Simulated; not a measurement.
composition SiGe3, cell Si16Ge48, held well above this temperature first, at a temperature that wasn't checked against the liquidus, so perhaps supercooled [in the run: it was liquid; mean temperature 1179 K (target 1220 K)]; MD at a mean temperature of 1179 K and a mean pressure of -0.1 GPa, 5.7 ps sampled (in preparation the cell's shape was held), k-points: one point, (1/4, 1/4, 1/4), no spin polarisation or spin-orbit coupling.

Prepared at the same level. The atoms began on random sites, so units and networks may differ from a laboratory melt's. Atoms moved only 1.6 Å² (mean square) in the hot stage, so mixing may be incomplete. On the run's last frame a denser k-mesh moved the forces by 0.105 eV/Å rms, the static pressure by 0.10 GPa and the free energy by 11 meV/atom, which is about how far such values are converged. Warnings of the run: stress scf threshold loose, symmetry auto disabled.

Question: Estimate the Ge-Ge-Si angle; Si-Ge-Si angle; coordination of Ge (bonds up to Ge-Ge 4.02, Ge-Si 3.34 Å); first peak of g(Si-Si) that PBE run with an electronic-structure code returns for this input.

Answer: 
| Property | Value |
|---|---|
| Ge-Ge-Si angle | mean 97°, spread 34°, most frequent near 94° |
| Si-Ge-Si angle | mean 94°, spread 34°, most frequent near 52° |
| coordination of Ge (bonds up to Ge-Ge 4.02, Ge-Si 3.34 Å) | 10.4 (11-fold 26 %, 10-fold 25 %, 9-fold 18 %) |
| first peak of g(Si-Si) | 2.38 Å, height 3.3 |
